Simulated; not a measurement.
**A series of runs on K2LiAlF6 (Fm-3m, 10 atoms in the cell)**

```yaml
crystal:
  lattice:
    - [0.00000, 3.97674, 3.97674]
    - [3.97674, 0.00000, 3.97674]
    - [3.97674, 3.97674, 0.00000]
  atoms:
    - { symbol: K, position: [0.25000, 0.25000, 0.25000] }
    - { symbol: K, position: [0.75000, 0.75000, 0.75000] }
    - { symbol: Li, position: [0.50000, 0.50000, 0.50000] }
    - { symbol: Al, position: [0.00000, 0.00000, 0.00000] }
    - { symbol: F, position: [0.74910, 0.25090, 0.25090] }
    - { symbol: F, position: [0.25090, 0.74910, 0.74910] }
    - { symbol: F, position: [0.25090, 0.74910, 0.25090] }
    - { symbol: F, position: [0.74910, 0.25090, 0.74910] }
    - { symbol: F, position: [0.25090, 0.25090, 0.74910] }
    - { symbol: F, position: [0.74910, 0.74910, 0.25090] }
```

Base run A: PBEsol, default PAW files made with PBE, self-consistent single point.

Its settings: basis.ecutwfc = 30.9 Ry; kpoints.mp_grid.grid = 5 5 5; hamiltonian.xc = pbesol; hamiltonian.pseudopotentials = {kind: paw} (the program's default PAW files); scf.occupations.method = cold; scf.occupations.width = 0.0073 Ry.

The starting cell was generated: these elements placed on a structure prototype, without a prior relaxation; it need not be a known phase or ordering of this composition. In the base run, with a pressure of about -8 GPa the cell is away from its equilibrium volume at this level. In the base run, forces exceed 1 eV/Å. The program's pressure includes its estimate of the finite-basis (Pulay) stress.

ΔF is the free energy per atom less that of run A. 

The first pressure column holds the program's estimate of the finite-basis (Pulay) stress, which hides part of the cutoff error; the other is without it.

In some runs the Pulay estimate is large (up to 110 GPa), a sign of a cutoff far from converged.

Run A gave: pressure (GPa) -8.27; largest force (eV/Å) 2.261; gap on the mesh (eV) 6.425; pressure at a fixed set of plane waves (GPa) -8.88.

Runs:
- B: lattice scaled by 0.97
- C: lattice scaled by 0.97; basis.ecutwfc: 30.9 Ry → 18.4 Ry
- D: lattice scaled by 0.985
- E: lattice scaled by 0.985; basis.ecutwfc: 30.9 Ry → 18.4 Ry
- F: lattice scaled by 1.015
- G: lattice scaled by 1.015; basis.ecutwfc: 30.9 Ry → 18.4 Ry
- H: lattice scaled by 1.03
- I: lattice scaled by 1.03; basis.ecutwfc: 30.9 Ry → 18.4 Ry
- J: basis.ecutwfc: 30.9 Ry → 18.4 Ry

Problem. What does run B change against A?

Solution. The free energy falls by 39.1 meV/atom, the pressure goes from -8.27 to -2.64 GPa, the largest force goes from 2.261 to 2.080 eV/Å and the gap on the mesh goes from 6.425 to 7.257 eV.

Problem. What does run H change against A?

Solution. The free energy rises by 73.7 meV/atom, the pressure goes from -8.27 to -11.64 GPa, the largest force goes from 2.261 to 2.374 eV/Å and the gap on the mesh goes from 6.425 to 5.683 eV.

```
run  ΔF (meV/atom)  pressure (GPa)  largest force (eV/Å)  gap on the mesh (eV)  pressure at a fixed set of plane waves (GPa)
---  -------------  --------------  --------------------  --------------------  --------------------------------------------
A             0.00           -8.27                 2.261                 6.425                                         -8.88
B            -39.1           -2.64                 2.080                 7.257                                         -3.33
C           1659.2           -5.29                 2.021                 7.341                                       -115.07
D            -24.7           -5.79                 2.180                 6.829                                         -6.43
E           1676.4           -9.24                 2.210                 6.924                                       -113.28
F             33.3          -10.18                 2.325                 6.044                                        -10.77
G           1764.3          -14.28                 2.513                 6.046                                       -109.49
H             73.7          -11.64                 2.374                 5.683                                        -12.20
I           1817.6          -15.28                 2.597                 5.627                                       -107.02
J           1721.3          -11.96                 2.372                 6.508                                       -111.80
```

Keys are those of the program.
